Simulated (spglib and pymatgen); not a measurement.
Space group P2₁/c (No. 14); a = 5.903 Å, b = 4.734 Å, c = 10.237 Å, α = 90.00°, β = 91.47°, γ = 90.00°

```json
[
 {"atom": "Co", "site": "2b", "symmetry": "-1", "x": "0.5000", "y": "0.5000", "z": "0.5000"},
 {"atom": "Co", "site": "4e", "symmetry": "1", "x": "0.2358", "y": "0.0167", "z": "0.2742"},
 {"atom": "P", "site": "4e", "symmetry": "1", "x": "0.2570", "y": "0.5715", "z": "0.0965"},
 {"atom": "O", "site": "4e", "symmetry": "1", "x": "0.5290", "y": "0.2223", "z": "0.3399"},
 {"atom": "O", "site": "4e", "symmetry": "1", "x": "0.7505", "y": "0.3135", "z": "0.0435"},
 {"atom": "O", "site": "4e", "symmetry": "1", "x": "0.2736", "y": "0.2494", "z": "0.1018"},
 {"atom": "O", "site": "4e", "symmetry": "1", "x": "0.0639", "y": "0.6837", "z": "0.1799"}
]
```

Task: List all atoms of the conventional cell.

Result: 26 atoms, in fractional coordinates:

```csv
atom,x,y,z
Co,0.5000,0.0000,0.0000
Co,0.5000,0.5000,0.5000
Co,0.2358,0.0167,0.2742
Co,0.2358,0.4833,0.7742
Co,0.7642,0.5167,0.2258
Co,0.7642,0.9833,0.7258
P,0.2570,0.5715,0.0965
P,0.2570,0.9285,0.5965
P,0.7430,0.0715,0.4035
P,0.7430,0.4285,0.9035
O,0.4710,0.7223,0.1601
O,0.4710,0.7777,0.6601
O,0.5290,0.2223,0.3399
O,0.5290,0.2777,0.8399
O,0.2495,0.6865,0.9565
O,0.2495,0.8135,0.4565
O,0.7505,0.1865,0.5435
O,0.7505,0.3135,0.0435
O,0.2736,0.2494,0.1018
O,0.2736,0.2506,0.6018
O,0.7264,0.7494,0.3982
O,0.7264,0.7506,0.8982
O,0.0639,0.6837,0.1799
O,0.0639,0.8163,0.6799
O,0.9361,0.1837,0.3201
O,0.9361,0.3163,0.8201
```

The structure is the DFT-relaxed one (GGA, GGA+U or r2SCAN) of Materials Project entry mp-561817. Worked out with spglib and pymatgen to 0.01 Å.
